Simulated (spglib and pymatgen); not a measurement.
# La$_{3}$Co$_{2}$Sn$_{7}$ in Cmmm

Space group Cmmm (No. 65); a = 4.604 Å, b = 27.742 Å, c = 4.631 Å, α = β = γ = 90.00°

```json
[
 {"atom": "La", "site": "2d", "symmetry": "mmm", "x": "0.5000", "y": "0.5000", "z": "0.5000"},
 {"atom": "La", "site": "4i", "symmetry": "m2m", "x": "0.0000", "y": "0.3153", "z": "0.0000"},
 {"atom": "Co", "site": "4j", "symmetry": "m2m", "x": "0.5000", "y": "0.3725", "z": "0.5000"},
 {"atom": "Sn", "site": "4j", "symmetry": "m2m", "x": "0.5000", "y": "0.2828", "z": "0.5000"},
 {"atom": "Sn", "site": "4i", "symmetry": "m2m", "x": "0.0000", "y": "0.0910", "z": "0.0000"},
 {"atom": "Sn", "site": "2b", "symmetry": "mmm", "x": "0.0000", "y": "0.5000", "z": "0.0000"},
 {"atom": "Sn", "site": "4j", "symmetry": "m2m", "x": "0.5000", "y": "0.0907", "z": "0.5000"}
]
```

Question: Expand the sites to the full conventional cell.

Answer: 24 atoms, in fractional coordinates:

| atom | x | y | z |
|---|---|---|---|
| La | 0.0000 | 0.0000 | 0.5000 |
| La | 0.5000 | 0.5000 | 0.5000 |
| La | 0.0000 | 0.3153 | 0.0000 |
| La | 0.0000 | 0.6847 | 0.0000 |
| La | 0.5000 | 0.1847 | 0.0000 |
| La | 0.5000 | 0.8153 | 0.0000 |
| Co | 0.0000 | 0.1275 | 0.5000 |
| Co | 0.0000 | 0.8725 | 0.5000 |
| Co | 0.5000 | 0.3725 | 0.5000 |
| Co | 0.5000 | 0.6275 | 0.5000 |
| Sn | 0.0000 | 0.2172 | 0.5000 |
| Sn | 0.0000 | 0.7828 | 0.5000 |
| Sn | 0.5000 | 0.2828 | 0.5000 |
| Sn | 0.5000 | 0.7172 | 0.5000 |
| Sn | 0.0000 | 0.0910 | 0.0000 |
| Sn | 0.0000 | 0.9090 | 0.0000 |
| Sn | 0.5000 | 0.4090 | 0.0000 |
| Sn | 0.5000 | 0.5910 | 0.0000 |
| Sn | 0.0000 | 0.5000 | 0.0000 |
| Sn | 0.5000 | 0.0000 | 0.0000 |
| Sn | 0.0000 | 0.4093 | 0.5000 |
| Sn | 0.0000 | 0.5907 | 0.5000 |
| Sn | 0.5000 | 0.0907 | 0.5000 |
| Sn | 0.5000 | 0.9093 | 0.5000 |

Structure: Materials Project mp-11356, relaxed with DFT. Analysis: spglib and pymatgen, 0.01 Å.
